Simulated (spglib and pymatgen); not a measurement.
## ZrCu in Cm

Space group Cm (No. 8); a = 6.563 Å, b = 8.232 Å, c = 5.269 Å, α = γ = 90.00°, β = 102.84°

```csv
atom,site,symmetry,x,y,z
Zr,2a,m,0.4084,0.5000,0.0101
Zr,2a,m,0.4106,0.0000,0.9781
Zr,4b,1,0.0451,0.2218,0.5901
Cu,2a,m,0.2169,0.5000,0.4521
Cu,2a,m,0.3020,0.0000,0.4352
Cu,4b,1,0.1977,0.2498,0.1498
```

Question: Expand the sites to the full conventional cell.

Answer: 16 atoms, in fractional coordinates:

| atom | x | y | z |
|---|---|---|---|
| Zr | 0.4084 | 0.5000 | 0.0101 |
| Zr | 0.9084 | 0.0000 | 0.0101 |
| Zr | 0.4106 | 0.0000 | 0.9781 |
| Zr | 0.9106 | 0.5000 | 0.9781 |
| Zr | 0.0451 | 0.2218 | 0.5901 |
| Zr | 0.0451 | 0.7782 | 0.5901 |
| Zr | 0.5451 | 0.2782 | 0.5901 |
| Zr | 0.5451 | 0.7218 | 0.5901 |
| Cu | 0.2169 | 0.5000 | 0.4521 |
| Cu | 0.7169 | 0.0000 | 0.4521 |
| Cu | 0.3020 | 0.0000 | 0.4352 |
| Cu | 0.8020 | 0.5000 | 0.4352 |
| Cu | 0.1977 | 0.2498 | 0.1498 |
| Cu | 0.1977 | 0.7502 | 0.1498 |
| Cu | 0.6977 | 0.2502 | 0.1498 |
| Cu | 0.6977 | 0.7498 | 0.1498 |

The structure is the DFT-relaxed one (GGA, GGA+U or r2SCAN) of Materials Project entry mp-1080022. Worked out with spglib and pymatgen to 0.01 Å.
